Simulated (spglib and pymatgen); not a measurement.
Space group I4/mmm (No. 139); a = 3.834 Å, b = 3.834 Å, c = 8.503 Å, α = 90.00°, β = 90.00°, γ = 90.00°

| atom | site | symmetry | x | y | z |
|---|---|---|---|---|---|
| Ta | 2a | 4/mmm | 0.0000 | 0.0000 | 0.0000 |
| Al | 2b | 4/mmm | 0.0000 | 0.0000 | 0.5000 |
| Al | 4d | -4m2 | 0.0000 | 0.5000 | 0.2500 |

List all atoms of the conventional cell.

8 atoms, in fractional coordinates:

```
atom       x       y       z
----  ------  ------  ------
Ta    0.0000  0.0000  0.0000
Ta    0.5000  0.5000  0.5000
Al    0.0000  0.0000  0.5000
Al    0.5000  0.5000  0.0000
Al    0.0000  0.5000  0.2500
Al    0.0000  0.5000  0.7500
Al    0.5000  0.0000  0.2500
Al    0.5000  0.0000  0.7500
```

Coordinates from mp-869 of the Materials Project (computed, not measured). By spglib and pymatgen, symprec 0.01 Å.
